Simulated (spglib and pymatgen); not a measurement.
Space group Pm-3m (No. 221); a = b = c = 4.530 Å, α = β = γ = 90.00°

| atom | site | symmetry | x | y | z |
|---|---|---|---|---|---|
| Sc | 3c | 4/mm.m | 0.0000 | 0.5000 | 0.5000 |
| Sn | 1a | m-3m | 0.0000 | 0.0000 | 0.0000 |
| C | 1b | m-3m | 0.5000 | 0.5000 | 0.5000 |

Task: What layers does a cut along (110) meet, and what is the surface unit cell?

Result: Surface mesh 4.530 Å × 6.407 Å, angle 90.0°, area 29.02 Å². The stacking repeats (up to a lateral shift) every 3.203 Å. Layers (atoms within 0.1 Å grouped), per mesh:

```csv
layer,height (Å),atoms,gap to next (Å)
1,0.00,Sc2,1.60
2,1.60,Sn C Sc,1.60
```

Structure: Materials Project mp-16297, relaxed with DFT. (spglib and pymatgen; tolerance 0.01 Å.)
